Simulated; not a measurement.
Input for the program: R-CCSD(T)/cc-pV(D+d)Z on CH6Si2 (SMILES C[Si][SiH3]), a point of a torsion scan. Files ending in .json are basis or fitting sets from the Basis Set Exchange.

Input for the program:
```yaml
crystal:
  periodic: [false, false, false]
  atoms:
    - {symbol: C, position_ang: [1.75240104, -0.05243816, 0.03091778]}
    - {symbol: Si, position_ang: [0.31333736, 0.62709437, -1.05939040]}
    - {symbol: Si, position_ang: [-1.62570306, 0.03634871, 0.01635632]}
    - {symbol: H, position_ang: [1.69452031, -1.13559896, 0.13301280]}
    - {symbol: H, position_ang: [2.72897663, 0.18091652, -0.38878533]}
    - {symbol: H, position_ang: [1.72111566, 0.37245186, 1.03378180]}
    - {symbol: H, position_ang: [-2.31008044, 1.31047424, 0.31256797]}
    - {symbol: H, position_ang: [-1.86301549, -0.76662538, 1.23029144]}
    - {symbol: H, position_ang: [-2.45817935, -0.63125248, -1.00302689]}
basis:
  gaussian:
    orbitals: cc-pV_D+d_Z.json
magnetization: {spin_polarized: false}
correlation: {method: ccsd_t, electrons: outside_noble_gas}
scf: {lower_state_search: off}
```

**Question.** What total energy does the run end on?

**Answer.** -619.5668 hartree (reference determinant -619.1624, T1 diagnostic 0.014).
